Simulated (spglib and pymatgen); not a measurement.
Space group I-4m2 (No. 119); a = b = 4.160 Å, c = 10.566 Å, α = β = γ = 90.00°

| atom | site | symmetry | x | y | z |
|---|---|---|---|---|---|
| Nd | 2a | -4m2 | 0.0000 | 0.0000 | 0.0000 |
| Ga | 4e | 2mm. | 0.0000 | 0.0000 | 0.3829 |
| Ga | 2c | -4m2 | 0.0000 | 0.5000 | 0.2500 |
| Cu | 2d | -4m2 | 0.5000 | 0.0000 | 0.2500 |

Decompose the zone-centre vibrations into irreducible representations and say which are IR or Raman active.

Point group -42m, 5 atoms in the primitive cell, 15 modes. Γ = A1 + 4B2 + 5E. Acoustic: B2 + E. IR active: 3B2 + 4E. Raman active: A1 + 3B2 + 4E. Silent: none. (Labels as in phonopy's character tables, standard setting.)

Coordinates from mp-1220168 of the Materials Project (computed, not measured). (spglib and pymatgen; tolerance 0.01 Å.)
